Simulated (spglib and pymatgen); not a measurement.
SbH7F12 structure problem

```yaml
crystal:
  lattice:
    - [7.16943, -2.97391, 0.00000]
    - [7.16943, 2.97391, 0.00000]
    - [-1.72169, 0.00000, 4.76748]
  atoms:
    - { symbol: Sb, position: [0.00050, 0.99950, 0.00000] }
    - { symbol: H, position: [0.80350, 0.82190, 0.43450] }
    - { symbol: H, position: [0.17810, 0.19650, 0.56550] }
    - { symbol: H, position: [0.71790, 0.73990, 0.02590] }
    - { symbol: H, position: [0.26010, 0.28210, 0.97410] }
    - { symbol: H, position: [0.63460, 0.63980, 0.63250] }
    - { symbol: H, position: [0.36020, 0.36540, 0.36750] }
    - { symbol: H, position: [0.50170, 0.49830, 0.50000] }
    - { symbol: F, position: [0.91690, 0.91410, 0.61190] }
    - { symbol: F, position: [0.08590, 0.08310, 0.38810] }
    - { symbol: F, position: [0.57530, 0.57130, 0.45730] }
    - { symbol: F, position: [0.42870, 0.42470, 0.54270] }
    - { symbol: F, position: [0.71670, 0.73050, 0.82430] }
    - { symbol: F, position: [0.26950, 0.28330, 0.17570] }
    - { symbol: F, position: [0.85740, 0.30180, 0.91910] }
    - { symbol: F, position: [0.69820, 0.14260, 0.08090] }
    - { symbol: F, position: [0.14390, 0.69750, 0.08220] }
    - { symbol: F, position: [0.30250, 0.85610, 0.91780] }
    - { symbol: F, position: [0.72810, 0.75990, 0.30890] }
    - { symbol: F, position: [0.24010, 0.27190, 0.69110] }
```

### Question
Give it as an XYZ file.

### Answer

```xyz
20
Lattice="7.1694 -2.9739 0.0000 7.1694 2.9739 0.0000 -1.7217 0.0000 4.7675" Properties=species:S:1:pos:R:3 pbc="T T T"
Sb     7.1694     2.9709     0.0000
H     10.9051     0.0547     2.0715
H      1.7120     0.0547     2.6960
H     10.4070     0.0654     0.1235
H      2.2102     0.0654     4.6440
H      8.0477     0.0155     3.0154
H      4.5694     0.0155     1.7521
H      6.3086    -0.0101     2.3837
F     12.0737    -0.0083     2.9172
F      0.5434    -0.0083     1.8503
F      7.4331    -0.0119     2.1802
F      5.1840    -0.0119     2.5873
F      8.9564     0.0410     3.9298
F      3.6608     0.0410     0.8376
F      6.7284    -1.6523     4.3818
F      5.8888    -1.6523     0.3857
F      5.8908     1.6464     0.3919
F      6.7263     1.6464     4.3756
F     10.1363     0.0946     1.4727
F      2.4809     0.0946     3.2948
```

The structure is the DFT-relaxed one (GGA, GGA+U or r2SCAN) of Materials Project entry mp-1219573. Worked out with spglib and pymatgen to 0.01 Å.
